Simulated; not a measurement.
DFT, PBE, plane waves, the program's default PAW files: Cr2ReO6, atoms displaced (from the phase in space group 136, mp-21241) (O12Cr4Re2), 18 atoms, spin-polarised from a ferromagnetic start (4 μB on Cr, 2 μB on Re). Basis and mesh were picked for this test and aren't claimed converged.

| Quantity | Value |
|---|---|
| cell | 4.61, 4.61, 9.16 Å; 90, 90, 90° |
| distance to the nearest atom | 1.87 to 1.98 Å |
| task | single point |
| k mesh | 4×4×2 |
| hamiltonian.xc | pbe |
| kind of files | paw |
| scf.occupations.method | fermi_dirac |
| scf.occupations.width | 0.05 eV |
| output.forces | true |
| magnetization.spin_polarized | true |
| binding of workers (--pin) | off |
| k-point pools (--kpoint-pools) | 1 |
| memory maximum (--max-ram) | 8GiB |
| accuracy | medium (default) |
| basis.precision | auto (default) |
| basis.xc_grid | 2 (default) |
| scf.eigensolver.kind | auto (default) |
| scf.convergence.dr2_threshold | 1e-07 (default) |
| scf.lower_state_search | light (default) |
| k-points after symmetry (for each spin) | 20 |
| bands at the start | 107 |
| electrons | 158 |
| plane waves at Γ | 3823 |
| cutoff (eV) | 420 |
| FFT grid | 32×32×64 |
| symmetry operations | 1 |

Settings of this run: scf.mixing.algorithm = anderson, scf.mixing.preconditioner = auto, scf.mixing.ndim = 1, scf.algorithm = auto; 4 threads.

| iteration | dr2 (eV) | Hψ |
|---|---|---|
| 1 | 5.46e0 | 14445 |
| 2 | 2.63e0 | 6925 |
| 3 | 1.37e0 | 4826 |
| 4 | 7.66e-1 | 4903 |
| 5 | 4.46e-1 | 5016 |
| 6 | 2.71e-1 | 4933 |
| 7 | 1.71e-1 | 4871 |
| 8 | 1.11e-1 | 4765 |
| 9 | 7.39e-2 | 4397 |
| 10 | 4.98e-2 | 4301 |
| 11 | 3.40e-2 | 4297 |
| 12 | 2.35e-2 | 4331 |
| 13 | 1.63e-2 | 4331 |
| 14 | 1.16e-2 | 4297 |
| … | … | … |
| 33 | 6.03e-5 | 4314 |
| 34 | 4.77e-5 | 4280 |
| 35 | 3.78e-5 | 4280 |
| 36 | 3.00e-5 | 4280 |
| 37 | 2.39e-5 | 4280 |
| 38 | 1.91e-5 | 4280 |
| 39 | 1.53e-5 | 4280 |
| 40 | 1.23e-5 | 4280 |
| … | … | … |
| 57 | 3.55e-7 | 4280 |
| 58 | 2.94e-7 | 4280 |
| 59 | 2.43e-7 | 4280 |
| 60 | 2.01e-7 | 4280 |
| 61 | 1.66e-7 | 4280 |
| 62 | 1.38e-7 | 4280 |
| 63 | 1.14e-7 | 4280 |
| 64 | 9.49e-8 | 6883 |

It converged after 64 SCF iterations (all cycles of the run, searches included).

Problem. The cycle is slow. Which setting should be changed?

Solution. This is not unique; one that fits is scf.mixing.ndim = not set (20 SCF iterations (all cycles of the run, searches included)) or scf.mixing.ndim = 16 (20 SCF iterations (all cycles of the run, searches included)) or scf.mixing.ndim = 4 (23 SCF iterations (all cycles of the run, searches included)), all else kept. With more settings changed, the fewest of all runs of this system: scf.mixing.algorithm = auto (default), scf.mixing.ndim = not set, scf.algorithm = direct_min (9). The first change moves the result by: energy under 0.001 meV/atom, forces (largest component) 0.18 meV/Å, magnetization under 0.001 μB/atom, absolute magnetization under 0.001 μB/atom. Counts are of single runs.

Keys are those of the program.
